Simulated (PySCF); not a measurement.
1,1-difluoropropane (C3H6F2), SMILES FC(F)CC. Geometry: B3LYP-D3(BJ)/def2-SVP. Other conformers were not sampled.

Computed equilibrium geometry at B3LYP-D3(BJ)/def2-SVP (PySCF confirms it by a frequency run) as a Z-matrix, and its point group (one conformer of several):
point group Cs.
```
C
H 1 1.1028
H 1 1.1028 2 106.76
C 1 1.5132 2 107.43 3 -114.99
F 4 1.3644 1 110.44 2 178.06
F 4 1.3644 5 107.22 1 -120.38
H 4 1.1050 5 107.72 6 -115.70
C 1 1.5275 2 110.97 3 121.05
H 8 1.1000 1 110.85 2 -59.27
H 8 1.1001 9 108.28 1 -121.62
H 8 1.1001 9 108.28 10 -116.76
```
Charge 0, spin multiplicity 1.
